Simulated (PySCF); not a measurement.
Gas-phase reaction: 3 InHCl2 → 2 InCl3 + InH3

Computed with PySCF and rigid-rotor harmonic-oscillator thermochemistry at 1 bar. † marks an energy on the PBE0/def2-TZVP geometry and frequencies; other levels use their own. All species are closed-shell singlets. B3LYP is the form with VWN-RPA correlation. In: scalar-relativistic def2 core potential, no spin-orbit coupling. InHCl2, InH3: computed as isolated molecules; such fragments, hydroxides, amides, oligomers or adducts are transient or little studied in the gas.

| level | ΔH°(298 K), kJ |
|---|---|
| B3LYP/def2-TZVP† | 58 |
| HF/def2-TZVP† | 52 |
| M06-2X/def2-TZVP† | ___ |
| PBE/def2-TZVP† | 58 |
| PBE0/def2-TZVP | 57 |
| r2SCAN/def2-TZVP† | ___ |
| ωB97M-V/def2-TZVP† | ___ |

Question: Complete the blanks.

Answer: 
- M06-2X/def2-TZVP†, ΔH°(298 K), kJ: 60
- r2SCAN/def2-TZVP†, ΔH°(298 K), kJ: 59
- ωB97M-V/def2-TZVP†, ΔH°(298 K), kJ: 54
